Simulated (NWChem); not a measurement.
|  | SMILES | formula | geometry optimised at |
|---|---|---|---|
| A | FC[SiH2]N | CH6FNSi | B3LYP/6-31G* (spherical d) |
| B | C[SiH](N)F | CH6FNSi | B3LYP/6-31G* (spherical d) |
| C | NC[SiH2]F | CH6FNSi | B3LYP/6-31G* (spherical d) |
| D | CN[SiH2]F | CH6FNSi | B3LYP/6-31G* (spherical d) |

Rank by dipole moment, lowest first, as NWChem gives it at BLYP/def2-TZVP. Flexible species stand in one conformer each, which need not be the lowest.

C (1.27 D), B (1.68 D), D (2.07 D), A (2.91 D)
